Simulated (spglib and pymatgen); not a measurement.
## CsSm(WO₄)₂ in C2/c

Space group C2/c (No. 15); a = 11.0084 Å, b = 10.9042 Å, c = 7.5950 Å, α = γ = 90.00°, β = 129.74°

```csv
atom,site,symmetry,x,y,z
Cs,4e,2,0.0000,0.1982,0.7500
Sm,4e,2,0.0000,0.2244,0.2500
W,8f,1,0.1910,0.4941,0.2177
O,8f,1,0.3165,0.0628,0.0650
O,8f,1,0.2773,0.3446,0.3687
O,8f,1,0.0205,0.3925,0.4688
O,8f,1,0.1366,0.0811,0.1993
```

**Question.** Do the factor-group analysis of the Γ-point phonons.

**Answer.** Point group 2/m, 24 atoms in the primitive cell, 72 modes. Γ = 17Ag + 19Bg + 17Au + 19Bu. Acoustic: Au + 2Bu. IR active: 16Au + 17Bu. Raman active: 17Ag + 19Bg. Silent: none. (Labels as in phonopy's character tables, standard setting.)

**Question.** Can this crystal be polar, piezoelectric or chiral, and how many independent tensor components has it?

**Answer.** 
```
Item                                                                                                         Value
------------------------  ----------------------------------------------------------------------------------------
Point group                                                                                                    2/m
Centre of inversion                                                                                            yes
Chiral (Sohncke) group                                                                                          no
Spontaneous polarisation                                                                                 forbidden
Dielectric tensor                                                       4 independent; non-zero ε11, ε22, ε33, ε13
Piezoelectric tensor                                                                                      all zero
Elastic tensor            13 independent; non-zero C11, C12, C13, C15, C22, C23, C25, C33, C35, C44, C46, C55, C66
```

(Cartesian frame: b along y, a along x; Voigt indices.)

Coordinates from mp-1213147 of the Materials Project (computed, not measured). (spglib and pymatgen; tolerance 0.01 Å.)
